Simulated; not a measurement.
DFT, PBE, plane waves, the program's default PAW files: cubic fluorite HfO2, atoms displaced (Hf32O64), 96 atoms. Basis and mesh were picked for this test and aren't claimed converged.

| Quantity | Result |
|---|---|
| cell | 10.16, 10.16, 10.16 Å; 90, 90, 90° |
| distance to the nearest atom | 2.09 to 2.20 Å |
| task | single point |
| k mesh | 1×1×1 |
| hamiltonian.xc | pbe |
| kind of files | paw |
| scf.occupations.method | fixed |
| output.forces | true |
| memory maximum (--max-ram) | 200GiB |
| accuracy | medium (default) |
| basis.precision | auto (default) |
| basis.xc_grid | 2 (default) |
| scf.eigensolver.kind | auto (default) |
| scf.mixing.algorithm | auto (default) |
| scf.mixing.preconditioner | auto (default) |
| scf.convergence.dr2_threshold | 1e-06 (default) |
| scf.lower_state_search | light (default) |
| k-points after symmetry | 1 |
| bands at the start | 730 |
| electrons | 1216 |
| plane waves at Γ | 20377 |
| cutoff (eV) | 420 |
| FFT grid | 72×72×72 |
| symmetry operations | 1 |

Hardware: Arm Neoverse V2, 96 cores on 1 socket, no SMT, 1 L3 cache group.

Wall times, medians of two to five repeats, each run alone on the node (launch to exit). Unless noted, each process is bound to its own block of adjacent cores. Build: release build for Arm (Neoverse V2), one process with threads. Other compilers and libraries give other times. Scratch files lie in a memory file system.

Started as
```bash
OMP_NUM_THREADS=16 DFT_TIMINGS=1 dft run --backend cpu --threads 16 --max-ram 200GiB --events-out run.ndjson --runs-dir run.runs --progress --plain run.yaml
```
(16 threads, scf.self_checks = low (default)) it takes 6.0 s and 8 SCF iterations.

Question: What happens to the run time with scf.self_checks = high?

Answer: About 8.4 s (2 runs within 1 %): 1.4× as long. As resolved by the program: residual threshold (eV) 1e-06 against 1e-07. SCF iterations go from 8 to 9; applications of H to a band go from 11874 to 15912. Change in the result: energy under 0.001 meV/atom, forces (largest component) 0.17 meV/Å.

Keys are those of the program.
